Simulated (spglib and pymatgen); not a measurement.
Simulated powder pattern, Fe Kα, λ = 1.93735 Å (kinematic, ideal powder, no thermal factors, no anomalous dispersion; the 14 strongest lines at most, above 1 %, up to 2θ = 90°):

| 2θ (°) | I/Imax (%) |
|---|---|
| 32.33 | 28 |
| 33.91 | 55 |
| 46.37 | 16 |
| 47.55 | 100 |
| 52.23 | 71 |
| 56.03 | 15 |
| 58.67 | 11 |
| 61.24 | 7.9 |
| 64.15 | 17 |
| 68.60 | 32 |
| 71.35 | 7.7 |
| 77.88 | 14 |
| 82.76 | 8.2 |
| 84.99 | 16 |

### Question
Pick the candidate that matches the pattern.
A. Ce(FeSb3)4, Im-3 (No. 204), a = b = c = 9.1563 Å, α = β = γ = 90.00°
B. Ce2Fe12P7, P-6 (No. 174), a = b = 8.9866 Å, c = 3.7357 Å, α = β = 90.00°, γ = 120.00°
C. Ce(FeB)4, P4₂/n, origin choice 1 (No. 86), a = b = 6.9590 Å, c = 3.7807 Å, α = β = γ = 90.00°
D. CeFeSi2, Cmcm (No. 63), a = 4.0273 Å, b = 16.7328 Å, c = 3.9994 Å, α = β = γ = 90.00°

### Answer
C, Ce(FeB)4, P4₂/n, origin choice 1 (No. 86), a = b = 6.9590 Å, c = 3.7807 Å, α = β = γ = 90.00°

Other candidates: CeFeSi2, DFT-relaxed, Materials Project mp-1025523; Ce(FeSb3)4, DFT-relaxed, Materials Project mp-1181682; Ce2Fe12P7, DFT-relaxed, Materials Project mp-541196.

Structure: Materials Project mp-1006322, relaxed with DFT. Analysis: spglib and pymatgen, 0.01 Å.
